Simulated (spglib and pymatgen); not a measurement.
VRe: orthorhombic, a = 3.0297 Å, b = 4.3733 Å, c = 4.2306 Å, α = 90.00°, β = 90.00°, γ = 90.00°.

Task: Give the spacings of the planes (111) and (3 -1 1) and the angle between them.

Result: d(111) = 2.146 Å, d(3 -1 1) = 0.958 Å, angle between normals 47.2°; both lie in the zone [1 1 -2].

Task: Give the spacings of the planes (101) and (2 3 -2) and the angle between them.

Result: d(101) = 2.463 Å, d(2 3 -2) = 0.941 Å, angle between normals 75.8°; both lie in the zone [-3 4 3].

Task: Compute d for (213) and (2 2 -1) and their interplanar angle.

Result: d(213) = 1.005 Å, d(2 2 -1) = 1.195 Å, angle between normals 63.4°; both lie in the zone [-7 8 2].

Coordinates from mp-1216229 of the Materials Project (computed, not measured). (spglib and pymatgen; tolerance 0.01 Å.)
